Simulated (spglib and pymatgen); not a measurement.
```cif
data_Fe4Na4O24Se8
_chemical_formula_sum 'Na4 Fe4 Se8 O24'
_space_group_name_H-M_alt 'Pnma'
_space_group_IT_number 62
_space_group_name_Hall '-P 2ac 2n'
_cell_length_a 12.76202
_cell_length_b 5.45859
_cell_length_c 8.05348
_cell_angle_alpha 90.000
_cell_angle_beta 90.000
_cell_angle_gamma 90.000
loop_
_atom_site_label
_atom_site_type_symbol
_atom_site_symmetry_multiplicity
_atom_site_Wyckoff_symbol
_atom_site_fract_x
_atom_site_fract_y
_atom_site_fract_z
_atom_site_occupancy
Na1 Na 4 c 0.11370 0.75000 0.48960 1
Fe1 Fe 4 c 0.10100 0.25000 0.79790 1
Se1 Se 4 c 0.06770 0.25000 0.21270 1
Se2 Se 4 c 0.20650 0.75000 0.00520 1
O1 O 8 d 0.00000 0.00740 0.30020 1
O2 O 4 c 0.02250 0.25000 0.01150 1
O3 O 8 d 0.28900 0.00150 0.37140 1
O4 O 4 c 0.16280 0.25000 0.56250 1
```

Q: Which lines does a powder of this crystal give with neutron radiation (λ = 1.5401 Å)?

A: Simulated powder pattern, neutron, λ = 1.5401 Å (kinematic, ideal powder, no thermal factors, coherent scattering alone; the 30 strongest lines at most, above 1 %, up to 2θ = 90°):

```
2θ (°)  I/Imax (%)          hkl
------  ----------  -----------
17.71           33        (201)
20.83           32        (111)
21.40           66        (210)
26.14           79        (202)
28.79           85        (311)
30.92           77        (212)
32.47           48        (410)
37.97           38        (113)
39.66           41        (303)
39.86           28        (022)
40.50           36        (122)
40.80           47        (321)
43.59           56        (420)
48.01           30        (123)
49.20           48        (503)
49.37           56        (422)
51.32           35        (701)
55.92           42        (621)
56.56           28        (414)
56.75           63        (024)
59.63           85        (622)
60.38           61  (523)+(810)
64.05           67        (315)
65.10           66        (812)
67.89          100        (125)
68.71           88        (040)
78.37           38  (525)+(814)
83.16           50        (335)
84.11           49        (832)
89.05           43        (543)
```

The structure is the DFT-relaxed one (GGA, GGA+U or r2SCAN) of Materials Project entry mp-880385. (spglib and pymatgen; tolerance 0.01 Å.)
